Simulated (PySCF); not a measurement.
C4H11O2Si, doublet, at a GFN2-xTB geometry; PySCF with SCAN/6-31G.

Input for PySCF:
```python
from pyscf import gto, scf, dft

mol = gto.M(
    atom='''
C    -0.65835587   -0.73432198   -1.77604633
Si   -0.16692379   -0.30798811   -0.03364821
C    -0.07708505   -1.87512626    1.04903813
O     1.23954275    0.53166448   -0.00132016
C     2.49755544    0.13109367   -0.45336822
O    -1.25083646    0.61161405    0.74902571
C    -1.61521584    1.93310563    0.47321147
H    -1.68802669   -0.83536596   -2.07212133
H     0.04332067   -1.08794366   -2.51220971
H     0.26117984   -1.63086485    2.05094404
H     0.61669214   -2.59399222    0.62481155
H    -1.04380904   -2.35707328    1.13132761
H     2.79256428   -0.81936953   -0.00213440
H     3.21647159    0.90112387   -0.17005101
H     2.50245277    0.01830605   -1.54034487
H    -2.15567110    1.99188037   -0.47472399
H    -2.26404350    2.27469779    1.28072755
H    -0.73524029    2.57570009    0.41619484
''',
    basis='6-31g',
    spin=1,
    verbose=5,
)

mf = dft.UKS(mol)
mf.xc = 'scan'
mf.grids.radi_method = dft.radi.gauss_chebyshev
mf.kernel()
```

What the program printed (banner, timings and long lists left out):

```
PySCF version 2.14.0

[INPUT] verbose = 5
[INPUT] max_memory = 4000
[INPUT] num. atoms = 18
[INPUT] num. electrons = 65
[INPUT] charge = 0
[INPUT] spin (= nelec alpha-beta = 2S) = 1
[INPUT] symmetry False subgroup None
[INPUT] Mole.unit = angstrom
[INPUT] Symbol           X                Y                Z      unit          X                Y                Z       unit  Magmom
[...]
[INPUT] ---------------- BASIS SET ----------------
[INPUT] l, kappa, [nprim/nctr], expnt,             c_1 c_2 ...
[INPUT] O
[...]
                                825.23495         0.0139501
                                188.04696         0.0684451
                                52.9645           0.2327143
                                16.89757          0.470193
                                5.7996353         0.3585209
[...]
                                3.5999336         -0.1480263
                                1.0137618         1.130767
[...]
                                3.5999336         0.3397528
                                1.0137618         0.7271586
[...]
[INPUT] Si
[...]
                                2425.58           0.0149288
                                553.867           0.0728478
                                156.34            0.24613
                                50.0683           0.485914
                                17.0178           0.325002
[...]
                                69.8731           -0.0357146
                                22.3363           -0.114985
                                8.15039           0.0935634
                                3.13458           0.603017
                                1.22543           0.418959
[...]
                                0.572922          0.00431572
                                0.222192          1.09818
[...]
                                69.8731           0.0326679
                                22.3363           0.134721
                                8.15039           0.328678
                                3.13458           0.44964
                                1.22543           0.261372
[...]
                                0.572922          0.253539
                                0.222192          0.800669
[...]
[INPUT] C
[...]
                                457.36951         0.0140373
                                103.94869         0.0688426
                                29.210155         0.2321844
                                9.286663          0.4679413
                                3.163927          0.362312
[...]
                                1.8812885         -0.1608542
                                0.5442493         1.1434564
[...]
                                1.8812885         0.316424
                                0.5442493         0.7443083
[...]
[INPUT] H
[...]
                                2.8253937         0.23472695
                                0.6401217         0.81375733
[...]
nuclear repulsion = 408.155877024103
number of shells = 59
number of NR pGTOs = 222
number of NR cGTOs = 89
basis = 6-31g
ecp = {}

******** <class 'pyscf.dft.uks.UKS'> ********
method = UKS
initial guess = minao
damping factor = 0
level_shift factor = 0
DIIS = <class 'pyscf.scf.diis.CDIIS'>
diis_start_cycle = 1
diis_space = 8
diis_damp = 0
SCF conv_tol = 1e-09
SCF conv_tol_grad = None
SCF max_cycles = 50
direct_scf = True
direct_scf_tol = 1e-13
number electrons alpha = 33  beta = 32
XC library pyscf.dft.libxc version 7.1.2
    S. Lehtola, C. Steigemann, M. J. T. Oliveira, and M. A. L. Marques,  SoftwareX 7, 1–5 (2018)
XC functionals = scan
    J. Sun, A. Ruzsinszky, and J. P. Perdew,  Phys. Rev. Lett. 115, 036402 (2015)
    J. Sun, A. Ruzsinszky, and J. P. Perdew,  Phys. Rev. Lett. 115, 036402 (2015)
radial grids: Gauss-Chebyshev [JCP 108, 3226 (1998); DOI:10.1063/1.475719) radial grids
becke partition: Becke, JCP 88, 2547 (1988); DOI:10.1063/1.454033
pruning grids: <function nwchem_prune>
grids dens level: 3
[...]
  9.19427051e-01  9.27708146e-01  9.40186715e-01  9.50003457e-01
  9.62913032e-01  9.73418234e-01  9.88159537e-01  1.00352230e+00
  1.02236701e+00  1.04988172e+00  1.08826922e+00  1.11340506e+00
  1.13461578e+00  1.16649726e+00  1.17873045e+00  1.28329747e+00
  1.32338371e+00  1.39311143e+00  1.47655146e+00  1.73279923e+00
  1.81280768e+00]
multiplicity <S^2> = 0.75516747  2S+1 = 2.0051608
nelec by numeric integration = [32.9999968  31.99999828]
E1 = -1632.0558267351284  E2 = 625.1746160794721  Ecoul = 689.1415672714445  Exc = -63.966951191972356
cycle= 12 E= -598.725333631553  delta_E= -2.94e-10  |g|= 6.61e-06  |ddm|= 3.31e-05
  alpha mo_energy =
[-6.58660841e+01 -1.89704356e+01 -1.89642391e+01 -1.00818914e+01
 -1.00695476e+01 -1.00472029e+01 -1.00030896e+01 -5.27135718e+00
 -3.61192359e+00 -3.60975669e+00 -3.60700848e+00 -9.92379058e-01
 -9.71394665e-01 -6.85638836e-01 -6.54476663e-01 -6.52202711e-01
 -6.41026538e-01 -4.97442832e-01 -4.53214012e-01 -4.24847108e-01
 -4.22152985e-01 -4.09371673e-01 -4.01422686e-01 -3.92384169e-01
 -3.85491683e-01 -3.62224973e-01 -3.53596061e-01 -3.17058776e-01
 -2.62066229e-01 -2.56462826e-01 -2.37437474e-01 -2.34822529e-01
 -2.17215962e-01  5.23664181e-02  6.75999307e-02  9.75226712e-02
  1.03313971e-01  1.28031491e-01  1.33840067e-01  1.57276852e-01
  1.59185897e-01  1.64353137e-01  1.72100047e-01  1.75754672e-01
  1.82389710e-01  1.86039092e-01  1.98115562e-01  2.10391483e-01
  2.25452137e-01  2.36073773e-01  3.20824676e-01  3.36332923e-01
  3.77116117e-01  4.19667129e-01  5.30719919e-01  5.32071464e-01
  5.69788684e-01  5.74965853e-01  6.06349707e-01  6.26520664e-01
  6.37860838e-01  6.65433127e-01  6.67759699e-01  7.30250796e-01
  7.43049244e-01  8.08228860e-01  8.97522468e-01  9.12054592e-01
  9.18056029e-01  9.23831933e-01  9.39092024e-01  9.48761811e-01
  9.66832008e-01  9.72016153e-01  9.88053267e-01  1.00574307e+00
  1.02172362e+00  1.03847572e+00  1.08580907e+00  1.11335188e+00
  1.13191485e+00  1.16391580e+00  1.17833168e+00  1.27614435e+00
  1.32147150e+00  1.39151421e+00  1.47463544e+00  1.73239237e+00
  1.81210708e+00]
  beta  mo_energy =
[-6.58663949e+01 -1.89702680e+01 -1.89640876e+01 -1.00818957e+01
 -1.00695252e+01 -1.00362570e+01 -1.00023142e+01 -5.27173508e+00
 -3.61210721e+00 -3.61014466e+00 -3.60757963e+00 -9.92104745e-01
 -9.71108600e-01 -6.78519512e-01 -6.52550044e-01 -6.40618441e-01
 -6.09672178e-01 -4.95747080e-01 -4.52690175e-01 -4.24054958e-01
 -4.21339319e-01 -4.08628853e-01 -4.00756890e-01 -3.83390289e-01
 -3.80317653e-01 -3.61568771e-01 -3.50682264e-01 -3.11046836e-01
 -2.59892367e-01 -2.55597061e-01 -2.36113360e-01 -2.30894982e-01
 -9.61035232e-02  5.49373269e-02  7.33837671e-02  1.02857944e-01
  1.08699322e-01  1.34498297e-01  1.36564350e-01  1.58300897e-01
  1.61623295e-01  1.64970715e-01  1.72587731e-01  1.76692851e-01
  1.83678091e-01  1.89921558e-01  2.02278210e-01  2.15181538e-01
  2.33050514e-01  2.39437810e-01  3.28344632e-01  3.40213877e-01
  3.78966678e-01  4.21865194e-01  5.33118295e-01  5.46031380e-01
  5.77159570e-01  5.79922281e-01  6.20262155e-01  6.35961847e-01
  6.39471100e-01  6.68783395e-01  6.84790729e-01  7.37271787e-01
  7.68833072e-01  8.16263158e-01  8.98600497e-01  9.12327240e-01
  9.19427960e-01  9.27708480e-01  9.40186889e-01  9.50003749e-01
  9.62912630e-01  9.73418977e-01  9.88159602e-01  1.00352231e+00
  1.02236709e+00  1.04988208e+00  1.08826969e+00  1.11340591e+00
  1.13461639e+00  1.16649773e+00  1.17873113e+00  1.28329779e+00
  1.32338414e+00  1.39311156e+00  1.47655180e+00  1.73280037e+00
  1.81280867e+00]
multiplicity <S^2> = 0.75516751  2S+1 = 2.0051608
nelec by numeric integration = [32.9999968  31.99999828]
E1 = -1632.0557664482426  E2 = 625.1745557925913  Ecoul = 689.1414993826675  Exc = -63.966943590076156
Extra cycle  E= -598.725333631548  delta_E= 5e-12  |g|= 8.2e-06  |ddm|= 1.61e-05
converged SCF energy = -598.725333631548  <S^2> = 0.75516751  2S+1 = 2.0051608
```
